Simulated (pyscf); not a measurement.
PySCF, gas phase, ωB97X-D3(BJ)/def2-SVP geometries.

Problem. Estimate by transition-state theory (the high-pressure limit) the rate constant of HO–Al(OH)–OH (SMILES [OH][Al]([OH])[OH]) + H₂C=CH–CH₃ (SMILES C=CC) -> H₃C–CH(CH₃)–O–Al(OH)–OH (SMILES CC(C)[O][Al]([OH])[OH]) (singlet surface; H–O broken, C–O, C–H formed) at 900 K, with ωB97M-D3(BJ)/def2-TZVP energies (ideal gas, 1 atm, RRHO with modes under 100 cm⁻¹ raised to 100, one conformer, R ln 2 for chiral ones without a mode under 150 cm⁻¹; no tunnelling).

Solution. The electronic barrier is 50.1 kcal/mol and the thermal terms add +33.8, so ΔG‡ = 83.9 kcal/mol. With k_BT/h = 1.88e+13 s⁻¹ and RT = 1.788 kcal/mol, and a volume of 1.23e-19 cm³ per molecule at 1 atm, k = 9.6e-27 cm³ molecule⁻¹ s⁻¹. The product is born with the 67 kcal/mol of the reverse barrier and needs collisions to keep. Wigner's tunnelling factor for 2028i cm⁻¹ would be 1.44, likely too low at so high a frequency. A shift of 1 kcal/mol in the barrier changes k by a factor 1.7. On the reactant side the descent ends in a complex (not fully relaxed), 4.2 kcal/mol under the separated species and 54.3 kcal/mol under the saddle at ωB97X-D3(BJ)/def2-TZVP. This is the saddle that the search found; another between the same sides may lie lower.
